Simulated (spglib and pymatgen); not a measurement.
**Hf2PbC structure problem**

An unreduced description of a crystal follows.

```cif
data_C2Hf4Pb2
_chemical_formula_sum 'C2 Hf4 Pb2'
_space_group_name_H-M_alt 'P 1'
_space_group_IT_number 1
_cell_length_a 3.36598
_cell_length_b 14.95369
_cell_length_c 3.36598
_cell_angle_alpha 103.008
_cell_angle_beta 120.000
_cell_angle_gamma 83.538
loop_
_space_group_symop_operation_xyz
  'x, y, z'
loop_
_atom_site_label
_atom_site_type_symbol
_atom_site_fract_x
_atom_site_fract_y
_atom_site_fract_z
_atom_site_occupancy
C1 C 0.45738 0.70886 0.62547 1
C2 C 0.45738 0.20886 0.12547 1
Hf1 Hf 0.79071 0.29049 0.87377 1
Hf2 Hf 0.12404 0.12723 0.37718 1
Hf3 Hf 0.79071 0.62723 0.21051 1
Hf4 Hf 0.12404 0.79049 0.04044 1
Pb1 Pb 0.79071 0.95886 0.54214 1
Pb2 Pb 0.12404 0.45886 0.70881 1
```

Find the space group, the conventional cell and the occupied Wyckoff positions.

Hexagonal, point group 6/mmm, Pearson symbol hP8; the primitive cell holds 8 atoms. Sites, in one of the equivalent choices of origin:

Space group P6₃/mmc (No. 194); a = 3.366 Å, b = 3.366 Å, c = 14.570 Å, α = 90.00°, β = 90.00°, γ = 120.00°

```json
[
 {"atom": "Hf", "site": "4f", "symmetry": "3m.", "x": "0.3333", "y": "0.6667", "z": "0.0816"},
 {"atom": "Pb", "site": "2d", "symmetry": "-6m2", "x": "0.6667", "y": "0.3333", "z": "0.2500"},
 {"atom": "C", "site": "2a", "symmetry": "-3m.", "x": "0.0000", "y": "0.0000", "z": "0.0000"}
]
```

Structure: Materials Project mp-1079076, relaxed with DFT. By spglib and pymatgen, symprec 0.01 Å.
